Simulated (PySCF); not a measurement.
Gas-phase reaction: 3 N2O + O3 ⇌ 6 NO

Computed with PySCF and rigid-rotor harmonic-oscillator thermochemistry at 1 bar. 'Table' is the NASA 1993 thermochemical table (part measured, part estimated). After a fit of one offset per element over all species, the range-separated, M06-2X, PBE0/def2-QZVP and CCSD(T)/def2-TZVPP enthalpies, where run, lie to one side of the table for O3 (+19 kJ/mol): a fault of the table's entry, another state or a shared error of the levels is possible; this was not checked at source. † marks an energy on the PBE0/def2-TZVP geometry and frequencies; other levels use their own. MP2 and CCSD(T) freeze the core. Open shells (unrestricted): NO (multiplicity 2); the rest are closed-shell singlets. Spin-orbit splitting is ignored; it lowers the true energy and changes the entropy of NO. MP2 isn't extrapolated to the basis-set limit. CCSD(T) isn't extrapolated to the basis-set limit. Strong static correlation: O3. Warning, large T1 diagnostic: O3 (CCSD(T)/def2-SVP†).

Levels: a) M06-2X/def2-TZVP†; b) CCSD(T)/def2-SVP†; c) MP2/def2-TZVPP†; d) HF/def2-TZVP†; e) PBE0/def2-TZVP.

### Question
Order the levels by the distance of their ΔH°(298 K) from the table for this reaction, closest first.

### Answer
e (+12 kJ), a (-72 kJ), b (-115 kJ), c (+152 kJ), d (-663 kJ)

The table gives 161 kJ. The order holds for this reaction alone, and for the 1993 entries, some of which have been revised since.
